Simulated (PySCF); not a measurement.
# From computed data to an observable: oscillator strength and radiative lifetime

difluoro(methoxymethyl)borane (C2H5BF2O), SMILES FB(F)COC.

Coordinates come from a r2SCAN-D4/def2-SVP optimisation. One conformer was computed; it need not be the lowest.

PySCF with TDA-PBE/def2-SVPD puts the first singlet state with f over 0.02 at 7.80 eV (vertical), with the transition dipole (-0.539, 0.064, 0.000) in atomic units.

**Question.** Find the oscillator strength, the wavelength and the radiative lifetime that this transition would have in vacuum if emission retraced absorption.

**Answer.** 
|μ|² = 0.2946 au, so |μ| = 1.38 D. ΔE = 7.80/27.211 = 0.2866 hartree. f = (2/3) ΔE |μ|² = 0.056 (the program prints 0.056).
λ = 1239.84/7.80 = 159 nm; ν = 62911 cm⁻¹.
Einstein's coefficient A = 0.6670 ν² f s⁻¹ (ν in cm⁻¹) = 1.5e8 s⁻¹, so τ = 1/A = 6.7 ns. This state is S8; the lower singlets have f = 0.008, 0.018, 0.011, 0.007, 0.011, 0.010, 0.014. The figure is the radiative limit of this one transition; relaxation, internal conversion, crossing to triplets and a medium change what is measured.
